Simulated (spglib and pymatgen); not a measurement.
## Ce₄Cu₃(SO)₄ in I-42m

```cif
data_Ce8Cu6O8S8
_chemical_formula_sum 'Ce8 Cu6 S8 O8'
_space_group_name_H-M_alt 'I-42m'
_space_group_IT_number 121
_space_group_name_Hall 'I -4 2'
_cell_length_a 5.48520
_cell_length_b 5.48520
_cell_length_c 16.59124
_cell_angle_alpha 90.000
_cell_angle_beta 90.000
_cell_angle_gamma 90.000
loop_
_atom_site_label
_atom_site_type_symbol
_atom_site_symmetry_multiplicity
_atom_site_Wyckoff_symbol
_atom_site_fract_x
_atom_site_fract_y
_atom_site_fract_z
_atom_site_occupancy
Ce1 Ce 8 i 0.24946 0.24946 0.17253 1
Cu1 Cu 2 a 0.00000 0.00000 0.00000 1
Cu2 Cu 4 c 0.00000 0.50000 0.00000 1
S1 S 8 i 0.25061 0.25061 0.41639 1
O1 O 4 e 0.00000 0.00000 0.25038 1
O2 O 4 d 0.00000 0.50000 0.25000 1
```

What layers does a cut along (110) meet, and what is the surface unit cell?

Surface mesh 7.757 Å × 9.158 Å, angle 115.1°, area 64.35 Å². The stacking repeats (up to a lateral shift) every 3.879 Å. Layers (atoms within 0.1 Å grouped), per mesh:

```
layer  height (Å)          atoms  gap to next (Å)
-----  ----------  -------------  ---------------
1            0.00  S2 Ce2 Cu2 O2             1.94
2            1.94   Cu O2 Ce2 S2             1.94
```

Structure: Materials Project mp-1226848, relaxed with DFT. By spglib and pymatgen, symprec 0.01 Å.
